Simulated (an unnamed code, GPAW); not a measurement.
**Geometry or basis: what sets the conductance of naphthalene-2,6-dithiol between two Pt chains**

Wanted: T(E) of naphthalene-2,6-dithiol between two Pt chains at a relaxed geometry in two programs, beside the unrelaxed structure.

Main program and level: GPAW 26.7.0 and the unnamed code; unnamed-code plane waves; relaxation of the junction with the lead ends held; PAW set soft_1, in the first sound run; inputs show where later runs differ.

This is a report of a sequence of runs, with most program output left out.

### 1. Starting point

The cell holds 34 atoms: 16 Pt, 2 S, 6 H and 10 C. Its edges and angles: a = 12.847 Å, b = 9.320 Å, c = 46.398 Å, α = 90.0°, β = 90.0°, γ = 90.0°. Regions: left lead, 8 atoms (8 Pt); channel, 18 atoms (2 S, 6 H and 10 C); right lead, 8 atoms (8 Pt). Vacuum lies along a and b. The structure is stacked along c, and the current runs across the ab planes.

### 2. Relaxation

Transmission follows bond lengths closely, so the atoms between the held lead ends are relaxed first, from a slightly shaken start that lets symmetry break.

The input, input.yaml:

```yaml
crystal:
  lattice:
    - [12.8473275782, 0.0, 0.0]
    - [0.0, 9.3201518182, 0.0]
    - [0.0, 0.0, 46.3979924817]
  atoms:
    - { symbol: Pt, position: [0.5, 0.5, 0.0258631879] }
    - { symbol: Pt, position: [0.5, 0.5, 0.0775895638] }
    - { symbol: Pt, position: [0.5, 0.5, 0.1293159397] }
    - { symbol: Pt, position: [0.5, 0.5, 0.1810423156] }
    - { symbol: Pt, position: [0.5, 0.5, 0.2327686915] }
    - { symbol: Pt, position: [0.5, 0.5, 0.2844950674] }
    - { symbol: Pt, position: [0.4999067713, 0.4959515572, 0.3378857545] }
    - { symbol: Pt, position: [0.5011250542, 0.5020714683, 0.3878133781] }
[... 22 atom lines left out ...]
    - { symbol: Pt, position: [0.5, 0.5, 0.8189576844] }
    - { symbol: Pt, position: [0.5, 0.5, 0.8706840603] }
    - { symbol: Pt, position: [0.5, 0.5, 0.9224104362] }
    - { symbol: Pt, position: [0.5, 0.5, 0.9741368121] }
kpoints:
  mp_grid: { grid: [1, 1, 2] }
hamiltonian:
  xc: pbe
  pseudopotentials: { kind: paw, paw: { folder: soft_1 } }
scf:
  occupations: { method: fermi_dirac, width: 0.1 }
relax:
  f_tol: 0.03
  max_steps: 80
  constraints: [{ sites: [0, 1, 2, 3, 4, 5, 28, 29, 30, 31, 32, 33] }]
```

The run is started by

```
$ dft run input.yaml --threads 4 --pin off --max-ram 8192MiB --backend cpu --events-out ev --progress --plain --runs-dir out
```

Elapsed: 16 min, on 4 threads of Arm Neoverse V1, shared host; peak memory 6.4 GiB; 60 min of CPU time.

Relaxation path:

```csv
step,energy less that of the first step (eV),largest force component (eV/Å)
1,0.0000,2.9219
2,-0.9064,1.3431
3,-1.1196,0.6311
4,-1.3161,0.2737
5,-1.4754,0.3486
6,-1.6351,0.3269
7,-1.7896,0.3904
8,-1.9112,0.1878
9,-1.9840,0.1135
10,-1.9999,0.0576
11,-2.0069,0.0478
12,-2.0111,0.0435
13,-2.0156,0.0591
14,-2.0183,0.1151
15,-2.0227,0.0944
16,-2.0274,0.0773
17,-2.0300,0.0696
18,-2.0308,0.0632
19,-2.0319,0.0314
20,-2.0321,0.0139
21,-2.0323,0.0165
```

The atoms that moved most (Å):

```csv
atom,dx,dy,dz,length
Pt28,1.195,0.575,0.487,1.412
Pt7,-1.200,0.549,-0.484,1.406
S9,-0.383,-1.137,0.136,1.207
S26,0.328,-1.061,-0.130,1.118
C23,0.095,-1.109,0.037,1.113
H10,-0.083,-1.088,-0.075,1.093
C12,-0.044,-1.067,-0.017,1.068
H22,0.057,-1.055,-0.142,1.066
```

Numbers from this step:

```
free energy         : -204763.6528 eV
smearing term TS    : 1.065 eV
symmetry operations : 1
```

The relaxation lowered the energy of the cell by 2.03 eV.

### 3. Plane-wave reference (PBE)

A plane-wave run comes first: its basis does not favour the atoms, so it serves as the reference for the orbital bases.

This step: unnamed-code plane waves; Landauer transmission by layers, zero bias; PAW set soft_1 (unnamed code).

The input, input.yaml:

```yaml
crystal:
  lattice:
    - [12.8473275782, 0.0, 0.0]
    - [0.0, 9.3201518182, 0.0]
    - [0.0, 0.0, 46.3979924817]
  atoms:
    - { symbol: Pt, position: [0.5, 0.5, 0.0258631879] }
    - { symbol: Pt, position: [0.5, 0.5, 0.0775895638] }
    - { symbol: Pt, position: [0.5, 0.5, 0.1293159397] }
    - { symbol: Pt, position: [0.5, 0.5, 0.1810423156] }
    - { symbol: Pt, position: [0.5, 0.5, 0.2327686915] }
    - { symbol: Pt, position: [0.5, 0.5, 0.2844950674] }
    - { symbol: Pt, position: [0.406478986, 0.5548777474, 0.3274466386] }
    - { symbol: Pt, position: [0.4498718151, 0.5171203307, 0.3776158047] }
[... 22 atom lines left out ...]
    - { symbol: Pt, position: [0.5, 0.5, 0.8189576844] }
    - { symbol: Pt, position: [0.5, 0.5, 0.8706840603] }
    - { symbol: Pt, position: [0.5, 0.5, 0.9224104362] }
    - { symbol: Pt, position: [0.5, 0.5, 0.9741368121] }
kpoints:
  mp_grid: { grid: [1, 1, 2] }
hamiltonian:
  xc: pbe
  pseudopotentials: { kind: paw, paw: { folder: soft_1 } }
scf:
  occupations: { method: fermi_dirac, width: 0.1 }
output:
  transmission:
    leads: [[0, 1]]
    e_range: [-2, 2]
    de: 0.025
    kmesh: [1, 1]
    reduced_basis: true
  write_potential: true
  write_density: true
  volumetric_format: npy
```

It took 3.5 h on 4 threads; peak memory 6.8 GiB.

This step gave:

```
free energy                                             : -204763.6526 eV
lead level                                              : 0 eV from the Fermi level
transmission at the Fermi level (one spin)              : 0.5387
open channels of the lead at the Fermi level (one spin) : 4
step of the potential along the lead                    : 18.4 meV
offset of the lead                                      : 0 Å
filling of the lead less its bulk value, in size        : 2.8 meV
conductance                                             : 0.5724 G₀
```

One spin. Transmission, zone mean against energy, zero at the Fermi level:

```csv
energy (eV),"transmission, zone mean"
-2.000,0.942
-1.900,0.898
-1.800,0.821
-1.700,0.657
-1.600,0.428
-1.500,0.103
-1.400,0.00464
-1.300,0.375
-1.275,0.974
-1.200,0.0977
-1.100,0.111
-1.000,0.189
-0.900,0.349
-0.800,0.439
-0.700,0.480
-0.600,0.532
-0.500,0.963
-0.400,0.969
-0.375,1.00
-0.300,0.796
-0.200,0.749
-0.100,0.995
0.000,0.539
0.100,0.331
0.200,0.423
0.300,0.985
0.400,0.0989
0.500,0.0170
0.600,0.00498
0.700,0.00185
0.800,6.1e-4
0.900,1.6e-4
1.000,6.2e-5
1.100,2.8e-5
1.200,1.5e-5
1.300,8.4e-6
1.400,5.2e-6
1.500,3.5e-6
1.600,2.6e-6
1.700,2.0e-6
1.800,1.8e-6
1.900,1.8e-6
2.000,2.0e-6
```

One spin. Table of open channels, zone mean by energy, zero at the Fermi level:

```csv
energy (eV),"open channels, zone mean"
-2.000,3
-1.800,3
-1.600,4
-1.400,6
-1.200,6
-1.000,6
-0.800,6
-0.600,6
-0.400,4
-0.200,4
0.000,4
0.200,4
0.400,3
0.600,3
0.800,1
1.000,1
1.200,1
1.400,1
1.600,1
1.800,1
2.000,1
```

Crystal 0, spin -, k parallel (0, 0); distinct values, listed up to 1.5 1/Å. Table of Im kz of the slowest decaying states by energy, zero at the Fermi level:

```csv
energy (eV),decay 1 (Å⁻¹),decay 2 (Å⁻¹),decay 3 (Å⁻¹),decay 4 (Å⁻¹)
-2.000,0.383,0.613,0.613,1.37
-1.800,0.269,0.502,0.502,1.35
-1.600,0.345,0.345,1.33,1.36
-1.400,1.31,1.34,1.38,1.46
-1.200,1.29,1.32,1.36,1.44
-1.000,1.27,1.30,1.34,1.42
-0.800,1.25,1.28,1.32,1.40
-0.600,1.23,1.26,1.30,1.38
-0.400,0.103,0.103,1.21,1.24
-0.200,0.351,0.351,1.19,1.22
0.000,0.470,0.470,1.17,1.20
0.200,0.555,0.555,1.15,1.18
0.400,0.142,0.620,0.620,1.13
0.600,0.242,0.674,0.674,1.10
0.800,0.00479,0.0227,0.309,0.719
1.000,0.113,0.115,0.360,0.758
1.200,0.155,0.156,0.403,0.791
1.400,0.182,0.183,0.439,0.821
1.600,0.201,0.202,0.469,0.847
1.800,0.214,0.215,0.496,0.871
2.000,0.222,0.224,0.520,0.892
```

Crystal 0, spin -, k parallel (0, 0). Table of Re kz of states that move upwards by energy, zero at the Fermi level:

```csv
energy (eV),channel 1 (Å⁻¹),channel 2 (Å⁻¹),channel 3 (Å⁻¹),channel 4 (Å⁻¹),channel 5 (Å⁻¹),channel 6 (Å⁻¹)
-2.000,-0.642,-0.640,0.726,-,-,-
-1.800,-0.602,-0.601,0.747,-,-,-
-1.600,-0.563,-0.562,0.0560,0.768,-,-
-1.400,-0.525,-0.524,0.164,0.165,0.283,0.790
-1.200,-0.488,-0.487,0.397,0.436,0.436,0.814
-1.000,-0.452,-0.450,0.486,0.615,0.615,0.839
-0.800,-0.415,-0.414,0.561,0.780,0.780,0.868
-0.600,-0.378,-0.377,0.625,0.903,0.961,0.961
-0.400,-0.341,-0.340,0.680,0.944,-,-
-0.200,-0.303,-0.302,0.727,0.997,-,-
0.000,-0.264,-0.263,0.766,1.07,-,-
0.200,-0.222,-0.221,0.799,1.17,-,-
0.400,-0.176,-0.175,0.827,-,-,-
0.600,-0.121,-0.119,0.852,-,-,-
0.800,0.874,-,-,-,-,-
1.000,0.895,-,-,-,-,-
1.200,0.914,-,-,-,-,-
1.400,0.933,-,-,-,-,-
1.600,0.951,-,-,-,-,-
1.800,0.968,-,-,-,-,-
2.000,0.985,-,-,-,-,-
```

The electrostatic potential energy of an electron (with the applied field's), less the Fermi level, planar mean oscillates, so the rows of the table below give means over windows of 1 Å about each position, cut where the curve ends. Its first 14 maxima inside the range that stand out by 2 % of the span (Å: eV): 2.5: 5.83, 4.8: 5.83, 7.2: 5.79, 9.6: 5.75, 12.0: 5.66, 14.2: 5.25, 16.4: 5.34, 18.4: 4.85, 20.2: 4.64, 22.0: 3.72, 24.4: 3.72, 26.2: 4.64, 28.0: 4.85, 30.0: 5.34. Its first 14 minima: 1.2: 4.55, 3.6: 4.55, 5.9: 4.53, 8.4: 4.48, 10.9: 4.44, 13.2: 4.29, 15.2: 4.18, 17.5: 3.99, 19.4: 4.26, 21.5: 3.52, 23.2: 2.99, 24.9: 3.52, 27.0: 4.26, 28.9: 3.99.

Electrostatic potential energy of an electron (with the applied field's), less the Fermi level, planar mean against z; means over each step:

```csv
z (Å),"electrostatic potential energy of an electron (with the applied field's), less the Fermi level, planar mean (eV)"
0,5.68
1,4.78
2,5.43
3,5.20
4,4.95
5,5.60
6,4.68
7,5.57
8,4.90
9,5.11
10,5.33
11,4.66
12,5.51
13,4.53
14,4.96
15,4.40
16,5.00
17,4.58
18,4.37
19,4.48
20,4.46
21,3.77
22,3.62
23,3.19
24,3.55
25,3.59
26,4.32
27,4.34
28,4.62
29,4.19
30,5.16
31,4.40
32,4.93
33,4.49
34,5.24
35,5.05
36,4.85
37,5.52
38,4.65
39,5.56
40,4.93
41,5.18
42,5.42
43,4.77
44,5.68
45,4.77
46,5.31
```

The valence density, planar mean oscillates, so the rows of the table below give means over windows of 2.39 Å about each position, cut where the curve ends. Its first 14 maxima inside the range that stand out by 2 % of the span (Å: e/Å³): 1.2: 0.133, 3.6: 0.133, 5.9: 0.133, 8.4: 0.134, 10.7: 0.132, 13.2: 0.134, 15.2: 0.133, 17.5: 0.134, 19.1: 0.0327, 21.6: 0.0683, 23.2: 0.0872, 24.8: 0.0683, 27.3: 0.0327, 28.9: 0.134. Its first 14 minima: 2.5: 0.0154, 4.8: 0.0152, 7.2: 0.0154, 9.6: 0.0152, 12.0: 0.0155, 14.2: 0.0254, 16.4: 0.0161, 18.6: 0.0277, 20.0: 0.0268, 22.0: 0.0619, 24.4: 0.0619, 26.4: 0.0267, 27.8: 0.0277, 30.0: 0.0161.

Table of valence density, planar mean by z; means over each step:

```csv
z (Å),"valence density, planar mean (e/Å³)"
1.20,0.0628
3.58,0.0629
5.97,0.0628
8.36,0.0628
10.75,0.0629
13.14,0.0648
15.53,0.0646
17.92,0.0678
20.31,0.0416
22.70,0.0755
25.09,0.0566
27.48,0.0412
29.87,0.0664
32.26,0.0837
34.65,0.0625
37.04,0.0624
39.43,0.0625
41.82,0.0624
44.21,0.0624
```

The largest of the program's own error estimates on the conductance is 24 %. T at the Fermi level is 0.539 of 4 open channels a spin, without spin-orbit coupling, which is large for these atoms.

(Part 1 of 3 ends here.)

[Logs are printed without paths, hosts, clocks, repeated set-up lines and the standing remarks that a program may print on its own settings, such as how far it seeks lower states.]

[Hosts, paths, dates, database ids (printed as entryN), source tags and the programs' standing remarks are cut or masked in the printed files.]
